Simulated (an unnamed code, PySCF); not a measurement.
System: Na3, net charge 0, doublet state. It need not be the lowest isomer of its formula. 
Geometry from a B3LYP-D3(BJ)/def2-TZVP (unnamed code) optimisation:
SMILES: [Na][Na][Na]
```xyz
3

Na    -2.2346    -0.7713     0.0293
Na     2.2343    -0.7722    -0.0208
Na     0.0002     1.5435    -0.0085
```
Charge 0, spin multiplicity 2.

Total electronic energies in hartree. Valence correlation only, unless marked. Open shells are spin-unrestricted. Spin-orbit coupling is left out. Non-relativistic. Basis-set limits of correlation are two-point, X^-3; Hartree-Fock from the larger set.

The UHF reference is spin-contaminated (<S^2> 0.18 over the pure value in the largest basis). The T1 diagnostic of CCSD in the largest basis is 0.078, which is high, so the coupled-cluster rows are less sure than usual.

```tsv
level	program	energy (Eh)
BLYP/def2-TZVPD	unnamed code	-486.87073
TPSS-D3(BJ)/def2-TZVPD	PySCF + dftd3	-486.91089
B3LYP-D4/def2-TZVPD	unnamed code + dftd4	-486.91192
PBE0/def2-QZVPP	unnamed code	-486.58512
TPSSh-D4/def2-TZVPD	PySCF + dftd4	-486.88889
CAM-B3LYP-D3(BJ)/def2-TZVPD	unnamed code + dftd3	-486.83717
CAM-B3LYP-D4/def2-TZVPD	unnamed code + dftd4	-486.83587
RPA@PBE/def2-QZVPP	unnamed code	-485.64238
RI-MP2/def2-TZVPPD	unnamed code	-485.57672
SCS-MP2/6-31G*	unnamed code	-485.54588
SCS-MP2/def2-TZVPPD	unnamed code	-485.57952
SCS-MP2/def2-QZVPPD	unnamed code	-485.60231
CCSD/6-31G*	unnamed code	-485.55616
CCSD(T)/def2-QZVPP	unnamed code	-485.61247
CCSD(T)/CBS(def2-TZVPPD,def2-QZVPPD)	unnamed code	-485.6133
```

Totals of different functionals don't rank their quality; only differences between species are comparable.
